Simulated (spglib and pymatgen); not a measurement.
**Lu2Te5O13 in P-1**

Space group P-1 (No. 2); a = 6.8094 Å, b = 8.6114 Å, c = 10.4915 Å, α = 88.09°, β = 86.58°, γ = 74.52°

```
atom  site  symmetry       x       y       z
----  ----  --------  ------  ------  ------
Lu      2i         1  0.0026  0.7438  0.2409
Lu      2i         1  0.5505  0.5310  0.1812
Te      2i         1  0.1290  0.3528  0.1028
Te      2i         1  0.5579  0.0965  0.6996
Te      2i         1  0.7087  0.1221  0.0269
Te      2i         1  0.2708  0.3976  0.4837
Te      2i         1  0.8419  0.1973  0.3605
O       2i         1  0.4699  0.6707  0.0018
O       2i         1  0.3211  0.2286  0.7784
O       2i         1  0.0672  0.0149  0.6956
O       2i         1  0.3359  0.5121  0.6176
O       2i         1  0.2301  0.5041  0.1838
O       2i         1  0.0391  0.3526  0.5668
O       2i         1  0.0568  0.8213  0.0410
O       2i         1  0.6613  0.2666  0.2290
O       2i         1  0.0633  0.2696  0.2775
O       2i         1  0.8677  0.5039  0.0973
O       2i         1  0.3486  0.9826  0.1218
O       2i         1  0.3159  0.7363  0.2879
O       2i         1  0.4573  0.1936  0.5205
```

**Question.** Generate every atomic position in the conventional cell.

**Answer.** 40 atoms, in fractional coordinates:

```
atom       x       y       z
----  ------  ------  ------
Lu    0.0026  0.7438  0.2409
Lu    0.9974  0.2562  0.7591
Lu    0.4495  0.4690  0.8188
Lu    0.5505  0.5310  0.1812
Te    0.1290  0.3528  0.1028
Te    0.8710  0.6472  0.8972
Te    0.4421  0.9035  0.3004
Te    0.5579  0.0965  0.6996
Te    0.2913  0.8779  0.9731
Te    0.7087  0.1221  0.0269
Te    0.2708  0.3976  0.4837
Te    0.7292  0.6024  0.5163
Te    0.1581  0.8027  0.6395
Te    0.8419  0.1973  0.3605
O     0.4699  0.6707  0.0018
O     0.5301  0.3293  0.9982
O     0.3211  0.2286  0.7784
O     0.6789  0.7714  0.2216
O     0.0672  0.0149  0.6956
O     0.9328  0.9851  0.3044
O     0.3359  0.5121  0.6176
O     0.6641  0.4879  0.3824
O     0.2301  0.5041  0.1838
O     0.7699  0.4959  0.8162
O     0.0391  0.3526  0.5668
O     0.9609  0.6474  0.4332
O     0.0568  0.8213  0.0410
O     0.9432  0.1787  0.9590
O     0.3387  0.7334  0.7710
O     0.6613  0.2666  0.2290
O     0.0633  0.2696  0.2775
O     0.9367  0.7304  0.7225
O     0.1323  0.4961  0.9027
O     0.8677  0.5039  0.0973
O     0.3486  0.9826  0.1218
O     0.6514  0.0174  0.8782
O     0.3159  0.7363  0.2879
O     0.6841  0.2637  0.7121
O     0.4573  0.1936  0.5205
O     0.5427  0.8064  0.4795
```

The structure is the DFT-relaxed one (GGA, GGA+U or r2SCAN) of Materials Project entry mp-557829. Analysis: spglib and pymatgen, 0.01 Å.
